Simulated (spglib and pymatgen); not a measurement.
## K2NaMnO4: one structure

Input:

```
CELL_PARAMETERS angstrom
      0.00000     5.75124     8.65484
      5.29667     0.00000     8.65484
      5.29667     5.75124     0.00000
ATOMIC_POSITIONS crystal
  K  0.31705 0.68295 0.68295
  K  0.68295 0.31705 0.31705
  K  0.93295 0.56705 0.56705
  K  0.56705 0.93295 0.93295
  K  0.36030 0.36030 0.13970
  K  0.13970 0.13970 0.36030
  K  0.88970 0.88970 0.11030
  K  0.11030 0.11030 0.88970
  Na 0.34170 0.34170 0.65830
  Na 0.65830 0.65830 0.34170
  Na 0.90830 0.90830 0.59170
  Na 0.59170 0.59170 0.90830
  Mn 0.00619 0.49381 0.00619
  Mn 0.49381 0.00619 0.49381
  Mn 0.24381 0.75619 0.24381
  Mn 0.75619 0.24381 0.75619
  O  0.96950 0.54294 0.21900
  O  0.54294 0.96950 0.26856
  O  0.26856 0.21900 0.54294
  O  0.21900 0.26856 0.96950
  O  0.28050 0.70706 0.03100
  O  0.70706 0.28050 0.98144
  O  0.98144 0.03100 0.70706
  O  0.03100 0.98144 0.28050
  O  0.59762 0.24082 0.74054
  O  0.24082 0.59762 0.42102
  O  0.42102 0.74054 0.24082
  O  0.74054 0.42102 0.59762
  O  0.65238 0.00918 0.50946
  O  0.00918 0.65238 0.82898
  O  0.82898 0.50946 0.00918
  O  0.50946 0.82898 0.65238
```

**Question.** What is the symmetry of this crystal? Give space group, standard cell and sites.

**Answer.** Orthorhombic, point group mmm, Pearson symbol oF128; the primitive cell holds 32 atoms. Sites, in one of the equivalent choices of origin:

Space group Fddd, origin choice 1 (No. 70); a = 10.5933 Å, b = 11.5025 Å, c = 17.3097 Å, α = 90.00°, β = 90.00°, γ = 90.00°

```csv
atom,site,symmetry,x,y,z
K,16e,2..,0.3171,0.0000,0.0000
K,16g,..2,0.0000,0.0000,0.1103
Na,16g,..2,0.0000,0.0000,0.3417
Mn,16f,.2.,0.0000,0.2438,0.0000
O,32h,1,0.1310,0.1558,0.0062
O,32h,1,0.0093,0.1691,0.5808
```

Coordinates from mp-555116 of the Materials Project (computed, not measured). (spglib and pymatgen; tolerance 0.01 Å.)
